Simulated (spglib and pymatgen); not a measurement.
## EuPS$_{3}$ in P2₁/c

Space group P2₁/c (No. 14); a = 6.6448 Å, b = 7.5529 Å, c = 11.2956 Å, α = 90.00°, β = 124.35°, γ = 90.00°

```tsv
atom	site	symmetry	x	y	z
Eu	4e	1	0.2082	0.6159	0.2498
P	4e	1	0.1314	0.1070	0.0660
S	4e	1	0.3675	0.0005	0.2606
S	4e	1	0.2804	0.3127	0.4604
S	4e	1	0.9142	0.3003	0.0600
```

Problem. How many optical modes are there at Γ, of which symmetry, and which show in IR and Raman spectra?

Solution. Point group 2/m, 20 atoms in the primitive cell, 60 modes. Γ = 15Ag + 15Bg + 15Au + 15Bu. Acoustic: Au + 2Bu. IR active: 14Au + 13Bu. Raman active: 15Ag + 15Bg. Silent: none. (Labels as in phonopy's character tables, standard setting.)

The structure is the DFT-relaxed one (GGA, GGA+U or r2SCAN) of Materials Project entry mp-20217. Worked out with spglib and pymatgen to 0.01 Å.
